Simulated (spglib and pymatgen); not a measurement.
A powder of Nb3Ga2 is tetragonal.

Simulated powder pattern, Mo Kα, λ = 0.71073 Å (kinematic, ideal powder, no thermal factors, no anomalous dispersion; the 18 strongest lines at most, above 1 %, up to 2θ = 45°):

| 2θ (°) | I/Imax (%) |
|---|---|
| 14.29 | 5.5 |
| 16.56 | 43 |
| 16.70 | 13 |
| 17.59 | 100 |
| 18.69 | 47 |
| 21.34 | 8.4 |
| 22.04 | 6.6 |
| 23.29 | 18 |
| 24.44 | 8.8 |
| 27.13 | 13 |
| 27.78 | 9.6 |
| 28.80 | 5.4 |
| 30.03 | 23 |
| 32.59 | 14 |
| 34.02 | 6.3 |
| 34.24 | 10 |
| 37.79 | 9.7 |
| 39.76 | 6.0 |

### Question
Index the lines and give the lattice centring and cell parameters.

### Answer
Centring P, a = 6.921 Å, b = 6.921 Å, c = 3.521 Å, α = 90.00°, β = 90.00°, γ = 90.00°. Lines: 14.29° (111), 16.56° (201), 16.70° (220), 17.59° (211), 18.69° (310), 21.34° (320), 22.04° (311), 23.29° (002), 24.44° (410), 27.13° (411), 27.78° (331), 28.80° (222), 30.03° (312), 32.59° (511), 34.02° (412), 34.24° (521), 37.79° (213), 39.76° (621). The structure behind the pattern has space group P4/mbm (No. 127); the lines alone need not fix it.

Coordinates from mp-11393 of the Materials Project (computed, not measured). (spglib and pymatgen; tolerance 0.01 Å.)
